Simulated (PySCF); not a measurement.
Gas-phase reaction: H3SiSiCl3 + 2 SiH4 → 4 SiH2 + 3 HCl

Computed with PySCF and rigid-rotor harmonic-oscillator thermochemistry at 1 bar. † marks an energy on the PBE0/def2-TZVP geometry and frequencies; other levels use their own. 6-31G* has spherical d functions here. All species are closed-shell singlets. B3LYP is the form with VWN-RPA correlation. H3SiSiCl3: computed as isolated molecules; such fragments, hydroxides, amides, oligomers or adducts are transient or little studied in the gas.

PBE0/def2-QZVP† gives ΔH°(298 K) = 1215 kJ.

Question: What do HF/def2-TZVP†, B3LYP/6-31G*, M06-2X/def2-TZVP† give?

Answer: HF/def2-TZVP†: 1134 kJ; B3LYP/6-31G*: 1151 kJ; M06-2X/def2-TZVP†: 1192 kJ. For scale, ΔH°(298 K) is 1215 kJ at this level, 1181 kJ at ωB97M-V/def2-TZVP†, and runs from 1087 to 1313 kJ over the 19 levels computed.
